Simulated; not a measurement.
Unnamed-code run on N₂ (R3, 8 atoms in the cell): self-consistent single point.

Level of theory: PBE, norm-conserving files (source: dft) (plane waves; the unnamed code).

```
CELL_PARAMETERS angstrom
      5.67825     0.00000     0.00000
      0.00000     5.67825     0.00000
      0.00000     0.00000     5.67825
ATOMIC_POSITIONS crystal
  N  0.94400 0.55600 0.44400
  N  0.44400 0.94400 0.55600
  N  0.94908 0.94908 0.94908
  N  0.05600 0.05600 0.05600
  N  0.55600 0.44400 0.94400
  N  0.55600 0.05600 0.44400
  N  0.44400 0.55600 0.05600
  N  0.05600 0.44400 0.55600
```

Reference input (self-consistent single point, DFT, PBE, plane waves, default PAW files): basis.ecutwfc = 420 eV; kpoints.mp_grid.grid = 5 5 5; hamiltonian.xc = pbe; hamiltonian.pseudopotentials = {kind: paw} (the program's default PAW files); scf.occupations.method = fermi_dirac; scf.occupations.width = 0.02 eV. This run's input differs from it in these lines:

Input for the unnamed code:
```diff
@@ -16,3 +16,3 @@
 basis:
-  ecutwfc: 420.0
+  ecutwfc: 1860.0
 kpoints:
@@ -21,3 +21,3 @@
   xc: pbe
-  pseudopotentials: { kind: paw }
+  pseudopotentials: { kind: nc, source: dft }
 scf:
```

Output (repeated stretches shortened):

```
SCF iter   1: F=—  HF=-2360.058479 eV  |F-HF|=—  |Δ(HF+E_count)|=         —  Δρ=1.01e-1  dr2=9.29e0  ethr=3.10e-3  ⟨swp⟩=7.1  Hψ=3807  notcnv=0
all-band conjugate gradients solve this SCF's bands
preconditioner: auto → Resta (q_TF=auto, 2.117 Å⁻¹)
SCF iter   2: F=—  HF=-2356.713695 eV  |F-HF|=—  |Δ(HF+E_count)|=    3.34e0  Δρ=4.40e-2  dr2=1.50e0  ethr=3.10e-3  ⟨swp⟩=3.0  Hψ=1564  notcnv=0  defer=46
   [... lines left out ...]
SCF iter   6: F=—  HF=-2356.114069 eV  |F-HF|=—  |Δ(HF+E_count)|=   2.76e-6  Δρ=3.52e-4  dr2=2.01e-4  ethr=7.46e-7  ⟨swp⟩=2.0  Hψ=1059  notcnv=0  defer=46
SCF iter   7: F=—  HF=-2356.114036 eV  |F-HF|=—  |Δ(HF+E_count)|=   3.29e-5  Δρ=9.46e-5  dr2=1.52e-5  ethr=5.03e-7  ⟨swp⟩=2.0  Hψ=1035  notcnv=0  defer=46
SCF iter   8: F=—  HF=-2356.113995 eV  |F-HF|=—  |Δ(HF+E_count)|=   4.12e-5  Δρ=2.40e-5  dr2=1.02e-6  ethr=3.80e-8  ⟨swp⟩=3.0  Hψ=1057  notcnv=0  defer=46
SCF iter   9: F=-2356.113996 eV  HF=-2356.113996 eV  |F-HF|=4.11e-8  |Δ(HF+E_count)|=   2.94e-7  Δρ=5.36e-6  dr2=6.94e-8  ethr=2.50e-10  ⟨swp⟩=11.8  Hψ=3826  notcnv=0
SCF 1 converged in 9 iterations: F = -2356.113996 eV  dr2 = 6.94e-8
Free energy (F): -2356.113996 eV
Internal energy: -2356.113996 eV  (E = F + TS)
E sigma→0 (E₀):  -2356.113996 eV
Fermi energy:    -1.932237 eV
--- Forces (eV/Å), atoms counted from 1 ---
  atom   1  N      0.05270244    -0.04924001     0.05161847
  atom   2  N      0.05161847     0.05270244    -0.04924001
  atom   3  N     -4.90910188    -4.90910188    -4.90910188
  atom   4  N      4.90527275     4.90527275     4.90527275
  atom   5  N     -0.04924001     0.05161847     0.05270244
  atom   6  N     -0.04941067    -0.05312684     0.05134496
  atom   7  N      0.05134496    -0.04941067    -0.05312684
  atom   8  N     -0.05312684     0.05134496    -0.04941067
--- Stress (GPa, compression-positive) ---
        2.999237       2.635846       2.635846
        2.635846       2.999237       2.635846
        2.635846       2.635846       2.999237
  P = ⅓ Tr σ = 2.9992 GPa (29.992 kbar)
  The stress holds the Pulay correction. Without it, at fixed plane waves, as pw.x and ABINIT print it: P = 2.9920 GPa
```

The run converged in 9 iterations. Against the reference run the pressure hardly changes (3.07 to 3.00 GPa), the largest force goes from 8.459 to 8.503 eV/Å and the gap on the mesh goes from 7.424 to 7.391 eV.

The starting cell has typed, rounded lattice constants, without a prior relaxation at this level. Its lattice was rescaled by up to half a per cent. One atom was moved a little off its site on purpose. Forces in this geometry exceed 1 eV/Å. The unnamed code's pressure includes its estimate of the finite-basis (Pulay) stress.

Cost on one core of a shared machine: roughly 80 s.
